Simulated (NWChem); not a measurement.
A series in which one site is exchanged, each optimised at PBE0/def2-SVP with NWChem, gas phase unless a solvent is named. All stand in one matching conformer (torsions within 35°), which need not be the lowest. This build's default masses of Se (78.918 u) and Br (79.917 u) are each other's, which moves their modes by up to 0.6 %. For some, no frequency run checked for a minimum. def2 effective core potentials on I; no spin-orbit coupling.

A: B(OC)(F)F (CH$_{3}$BF$_{2}$O; site = F)
B: COB(Br)F (CH3BBrFO; site = Br)
C: COBF (CH4BFO; site = H)
D: FB(I)OC (CH3BFIO; site = I)

```json
[
 {"quantity": "orbital gap (eV), PBE0/def2-SVP", "A": "11.02", "B": "9.12", "C": "9.96", "D": "___"},
 {"quantity": "vertical ionisation energy, ΔSCF, PBE0/def2-SVP (eV)", "A": "11.92", "B": "11.23", "C": "11.80", "D": "___"},
 {"quantity": "static polarisability, PBE0/def2-SVPD (bohr³)", "A": "31.3", "B": "51.5", "C": "32.4", "D": "___"},
 {"quantity": "lowest singlet excitation, PBE0/def2-SVPD, TDA (eV)", "A": "8.42", "B": "7.26", "C": "8.37", "D": "___"}
]
```

Problem. Complete the blanks.

Solution. 
- orbital gap (eV), PBE0/def2-SVP, D: 8.00
- vertical ionisation energy, ΔSCF, PBE0/def2-SVP (eV), D: 10.13
- static polarisability, PBE0/def2-SVPD (bohr³), D: 64.8
- lowest singlet excitation, PBE0/def2-SVPD, TDA (eV), D: 6.24
